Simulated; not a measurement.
The molecule NaMg, multiplicity 2 (lowest of 2S+1 = 2, 4 at CCSD(T)/def2-TZVPP on PBE0 minima; our sources give no spin for the ground state, which may be another).

Constants: fifth-degree fit in 1/R to seven points, most abundant isotopes. In def2 and cc sets the state is the lowest found near the PBE0 minimum, followed along R.

Correlated levels freeze the inner cores; with def2 sets outer-core shells near the valence are correlated too.

Codes used: unnamed code (Gaussian basis) for Hartree–Fock, density functionals and correlated methods. Each number belongs to the level named beside it.

D_e counts from each atom's lowest state at the same level, without counterpoise or zero-point energy.

| level | r_e (Å) | ω_e (cm⁻¹) | ω_e x_e (cm⁻¹) | D_e (eV) | dipole (D) |
|---|---|---|---|---|---|
| SVWN5/def2-TZVPP | 3.300 | 122 | 1.6 | 0.28 | 0.87 |
| PBE/def2-TZVPP | 3.377 | 116 | 1.6 | 0.23 | 0.97 |
| B97M-V/def2-TZVPP | 3.411 | ___ | 1.4 | 0.18 | 1.34 |
| B3LYP/def2-TZVPP | 3.469 | 95 | 2.2 | 0.11 | 0.60 |
| BHLYP/def2-TZVPP | 3.517 | 86 | 2.5 | 0.08 | 0.52 |
| CAM-B3LYP/def2-TZVPP | 3.491 | 86 | 2.6 | 0.09 | 0.52 |
| wB97X-V/def2-TZVPP | 3.511 | 88 | 2.6 | 0.09 | 0.71 |
| CCSD(T)/def2-QZVPP | ___ | ___ | 2.6 | 0.13 | - |

Problem. What belongs in the gaps?

Solution. 
- CCSD(T)/def2-QZVPP, r_e (Å): 3.455
- CCSD(T)/def2-QZVPP, ω_e (cm⁻¹): 96
- B97M-V/def2-TZVPP, ω_e (cm⁻¹): 113

The program is a code for electronic structure.
